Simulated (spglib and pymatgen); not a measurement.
Simulated powder pattern, Cu Kα, λ = 1.54184 Å (kinematic, ideal powder, no thermal factors, no anomalous dispersion; the 14 strongest lines at most, above 1 %, up to 2θ = 90°):

```json
[
 {"2θ (°)": "22.49", "I/Imax (%)": "100"},
 {"2θ (°)": "22.90", "I/Imax (%)": "44"},
 {"2θ (°)": "23.56", "I/Imax (%)": "15"},
 {"2θ (°)": "24.48", "I/Imax (%)": "10"},
 {"2θ (°)": "26.88", "I/Imax (%)": "17"},
 {"2θ (°)": "28.24", "I/Imax (%)": "12"},
 {"2θ (°)": "29.56", "I/Imax (%)": "35"},
 {"2θ (°)": "30.48", "I/Imax (%)": "14"},
 {"2θ (°)": "32.96", "I/Imax (%)": "18"},
 {"2θ (°)": "34.87", "I/Imax (%)": "10"},
 {"2θ (°)": "45.50", "I/Imax (%)": "14"},
 {"2θ (°)": "49.08", "I/Imax (%)": "17"},
 {"2θ (°)": "49.34", "I/Imax (%)": "9.6"},
 {"2θ (°)": "52.98", "I/Imax (%)": "12"}
]
```

Q: To which candidate does the pattern belong?
A. YPtF7, P2₁/c (No. 14), a = 8.7819 Å, b = 5.4197 Å, c = 11.8800 Å, α = γ = 90.00°, β = 117.70°
B. DyPtF7, P2₁/c (No. 14), a = 8.7690 Å, b = 5.4351 Å, c = 11.8509 Å, α = γ = 90.00°, β = 117.66°
C. LuPtF7, P2₁/c (No. 14), a = 8.5757 Å, b = 5.3512 Å, c = 11.6660 Å, α = γ = 90.00°, β = 117.21°
D. SmPtF7, P2₁/c (No. 14), a = 8.9751 Å, b = 5.5068 Å, c = 12.0633 Å, α = γ = 90.00°, β = 118.11°

A: B, DyPtF7, P2₁/c (No. 14), a = 8.7690 Å, b = 5.4351 Å, c = 11.8509 Å, α = γ = 90.00°, β = 117.66°

Other candidates: LuPtF7, DFT-relaxed, Materials Project mp-1211006; YPtF7, DFT-relaxed, Materials Project mp-1207656; SmPtF7, DFT-relaxed, Materials Project mp-17569.

The structure is the DFT-relaxed one (GGA, GGA+U or r2SCAN) of Materials Project entry mp-17160. Analysis: spglib and pymatgen, 0.01 Å.
